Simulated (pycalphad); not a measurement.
Computed with pycalphad from the COST 507 light-alloy database (1999), at 1 atm. The database dates from 1999; later assessments differ in places, in temperatures and in the compounds included. Amounts are mole fractions of atoms. Diffusion is slow at the low end, where real alloys seldom reach equilibrium.

Q: Give the equilibrium state of Ti-15.4Nb (at.%) at 650 K.

A: hcp, fraction 0.844, with 0.61 Nb at.%; bcc, fraction 0.156, with 95.4 Nb at.%.

Q: Give the equilibrium state of Ti-15.4Nb (at.%) at 2000 K.

A: bcc, fraction 0.501, with 17.8 Nb at.%; liquid, fraction 0.499, with 13.0 Nb at.%.
